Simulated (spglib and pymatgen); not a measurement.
```
Cs2KSbF6
1.0
    0.00000     4.82146     4.82146
    4.82146     0.00000     4.82146
    4.82146     4.82146     0.00000
K Cs Sb F
1 2 1 6
Direct
  0.50000   0.50000   0.50000
  0.75000   0.75000   0.75000
  0.25000   0.25000   0.25000
  0.00000   0.00000   0.00000
  0.77033   0.22967   0.22967
  0.22967   0.77033   0.77033
  0.22967   0.77033   0.22967
  0.77033   0.22967   0.77033
  0.22967   0.22967   0.77033
  0.77033   0.77033   0.22967
```

Q: Give the reciprocal lattice vectors (with 2π) and the volume of the Brillouin zone.

A: rows in 1/Å:
```
-0.6516   0.6516   0.6516
 0.6516  -0.6516   0.6516
 0.6516   0.6516  -0.6516
```

Zone volume 1.107 Å⁻³.

Q: Reduce the Γ-centred 8×8×8 Monkhorst–Pack mesh by symmetry and time reversal: how many points are left?

A: 29 of 512.

Q: Give a standard band path and its points in this reciprocal basis.

A: Several could match; the one computed here: the path of Hinuma et al. (seekpath, lattice type cF2): Γ–X, X–U, K–Γ, Γ–L, L–W, W–X.

```json
[
 {"point": "Γ", "k1": "0.0000", "k2": "0.0000", "k3": "0.0000"},
 {"point": "X", "k1": "0.5000", "k2": "0.0000", "k3": "0.5000"},
 {"point": "U", "k1": "0.6250", "k2": "0.2500", "k3": "0.6250"},
 {"point": "K", "k1": "0.3750", "k2": "0.3750", "k3": "0.7500"},
 {"point": "L", "k1": "0.5000", "k2": "0.5000", "k3": "0.5000"},
 {"point": "W", "k1": "0.5000", "k2": "0.2500", "k3": "0.7500"}
]
```

Structure: Materials Project mp-1111020, relaxed with DFT. (spglib and pymatgen; tolerance 0.01 Å.)
